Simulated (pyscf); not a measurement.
**Four-centre exchange: H₃Si–O–SnH₃ (SMILES [SiH3][O][SnH3]) + H₃C–OH (SMILES CO) → HO–SiH₃ (SMILES O[SiH3]) + H₃C–O–SnH₃ (SMILES C[O][SnH3])**

Gas phase, singlet surface, charge 0. Bonds broken: O2–Sn3, O11–H15. Bonds formed: O2–H15, Sn3–O11. Structures and frequencies: ωB97X-D3(BJ)/def2-SVP in PySCF.

Transition state (Å):

```xyz
15

Si    -2.8607     0.3550    -0.2042
O     -1.3488     0.9007    -0.5797
Sn     0.5168    -0.2556    -1.2711
H     -3.2932    -0.6522    -1.2203
H     -2.8938    -0.3062     1.1405
H     -3.8508     1.4724    -0.1887
H      2.1779    -0.6558    -0.9868
H     -0.3642    -1.6672    -0.8745
H      0.3482     0.3890    -2.8316
C      1.3384     1.1157     1.4410
O      0.7485     1.3333     0.1784
H      0.7038     0.4823     2.0885
H      1.5048     2.0811     1.9461
H      2.3141     0.6178     1.3140
H     -0.4064     1.3764     0.0688
```

One imaginary mode, 705i cm⁻¹; descent along it reached the two sides named, in the forms told below.

```
bond     change  reactant side (Å)  saddle  product side
-------  ------  -----------------  ------  ------------
O2–Sn3   breaks              2.018   2.301           3.1
O11–H15  breaks              0.975   1.161         1.713
O2–H15    forms              1.854   1.239         0.986
Sn3–O11   forms                2.8   2.163         2.017
```

Electronic energies relative to the separated reactants (kcal/mol):

```tsv
level	barrier	reaction energy	reverse barrier
ωB97X-D3(BJ)/def2-TZVP	8.0	+5.7	2.3
PBE/def2-TZVP	6.2	+3.8	2.4
r²SCAN/def2-TZVP	5.7	+4.5	1.2
B3LYP-D3(BJ)/def2-TZVP	7.2	+4.8	2.4
PBE0-D3(BJ)/def2-TZVP	6.5	+4.9	1.6
M06-2X/def2-TZVP	6.6	+5.3	1.3
ωB97M-D3(BJ)/def2-TZVP	8.9	+5.0	4.0
HF/def2-TZVP	24.0	+6.6	17.4
```

With ωB97M-D3(BJ)/def2-TZVP energies and thermal terms (ideal gas, 1 atm, RRHO with modes under 100 cm⁻¹ raised to 100, one conformer, R ln 2 for chiral ones without a mode under 150 cm⁻¹), in kcal/mol:

| T (K) | ΔH‡ | ΔG‡ | ΔH | ΔG |
|---|---|---|---|---|
| 298 | 7.3 | 19.3 | +4.2 | +4.1 |
| 600 | 7.6 | 31.3 | +4.4 | +4.0 |
| 900 | 8.3 | 43.0 | +4.5 | +3.7 |
| 1200 | 9.1 | 54.5 | +4.6 | +3.4 |

On the reactant side the descent ends in a bound adduct (not fully relaxed), 8.5 kcal/mol under the separated species and 16.5 kcal/mol under the saddle at ωB97X-D3(BJ)/def2-TZVP. On the product side the descent ends in a bound adduct, 9.4 kcal/mol under the separated species and 11.7 kcal/mol under the saddle at ωB97X-D3(BJ)/def2-TZVP. H₃C–O–SnH₃ lies 19.9 kcal/mol over its isomer H₃C–SnH₂–OH (electronic energy, ωB97M-D3(BJ)/def2-TZVP). This is the saddle that the search found; another between the same sides may lie lower. Elements past Kr carry the def2 core potentials, without spin-orbit coupling.
